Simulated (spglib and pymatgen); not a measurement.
```cif
data_Al16Ho8
_chemical_formula_sum 'Ho8 Al16'
_space_group_name_H-M_alt 'Fd-3m :1'
_space_group_IT_number 227
_space_group_name_Hall 'F 4d 2 3 -1d'
_cell_length_a 7.80295
_cell_length_b 7.80295
_cell_length_c 7.80295
_cell_angle_alpha 90.000
_cell_angle_beta 90.000
_cell_angle_gamma 90.000
loop_
_atom_site_label
_atom_site_type_symbol
_atom_site_symmetry_multiplicity
_atom_site_Wyckoff_symbol
_atom_site_fract_x
_atom_site_fract_y
_atom_site_fract_z
_atom_site_occupancy
Ho1 Ho 8 a 0.00000 0.00000 0.00000 1
Al1 Al 16 d 0.62500 0.62500 0.62500 1
```

Question: Which lines does a powder of this crystal give with neutron radiation (λ = 1.5401 Å)?

Answer: Simulated powder pattern, neutron, λ = 1.5401 Å (kinematic, ideal powder, no thermal factors, coherent scattering alone; the 30 strongest lines at most, above 1 %, up to 2θ = 90°):

```tsv
2θ (°)	d (Å)	I/Imax (%)	hkl
19.68	4.505	6.9	(111)
32.42	2.759	52	(220)
38.21	2.353	100	(311)
39.98	2.253	18	(222)
50.96	1.790	3.6	(331)
57.82	1.593	38	(422)
61.70	1.502	60	(511)+(333)
67.87	1.379	52	(440)
71.44	1.319	4.3	(531)
77.24	1.234	26	(620)
80.65	1.190	32	(533)
81.78	1.176	18	(622)
89.62	1.093	3.4	(711)+(551)
```

Coordinates from mp-391 of the Materials Project (computed, not measured). (spglib and pymatgen; tolerance 0.01 Å.)
